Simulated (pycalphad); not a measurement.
An equivalent pycalphad script:

```python
from pycalphad import Database, equilibrium, calculate, variables as v
import numpy as np
db = Database('COST507.tdb')
comps = ['W', 'AL', 'VA']
phases = ['AL12W', 'AL2W', 'AL4W', 'AL5W', 'AL77W23', 'AL7W3', 'BCC_A2', 'FCC_A1', 'LIQUID']
eq = equilibrium(db, comps, phases, {v.X('AL'): 0.149, v.T: np.arange(3050, 499, -100), v.P: 101325, v.N: 1}, output=['HM', 'SM'])
```

CALPHAD calculation (pycalphad, COST 507 light-alloy database (1999)), 1 atm. No gas phase is included, though pure Al would boil below 3050 K. These are 1990s assessments: newer ones move some temperatures and phases. Amounts are mole fractions of atoms. Diffusion is slow at the low end, where real alloys seldom reach equilibrium.

Results at three of the temperatures:

```
T = 2250.00 K, P = 101325 Pa, N = 1 mol of atoms
G = -144781 J/mol, H = 57030 J/mol, S = 89.69 J/(mol K)  (SER reference)
chemical potentials (J/mol): W -142690, Al -156725
phase             fraction       x(W)      x(Al)
BCC_A2              0.8812     0.9278     0.0722
LIQUID              0.1188     0.2817     0.7183
```

```
T = 1750.00 K, P = 101325 Pa, N = 1 mol of atoms
G = -102009 J/mol, H = 39902 J/mol, S = 81.09 J/(mol K)  (SER reference)
chemical potentials (J/mol): W -100934, Al -108149
phase             fraction       x(W)      x(Al)
BCC_A2              0.9472     0.8799     0.1201
AL2W                0.0528     0.3333     0.6667
```

```
T = 1150.00 K, P = 101325 Pa, N = 1 mol of atoms
G = -57057 J/mol, H = 21290 J/mol, S = 68.13 J/(mol K)  (SER reference)
chemical potentials (J/mol): W -56015, Al -63004
phase             fraction       x(W)      x(Al)
BCC_A2              0.9246     0.9041     0.0959
AL4W                0.0754     0.2000     0.8000
```

Changes of the phase set, refined by bisection:

```tsv
T (K)	phases above	phases below
1925.6	bcc + liquid	AL2W + bcc
1615.8	AL2W + bcc	bcc
1512.5	bcc	AL4W + bcc
```

Database names, with the compositions (at.%) that they take in these runs: AL2W: Al 67 W 33; AL4W: Al 80 W 20. BCC_A2 is bcc.
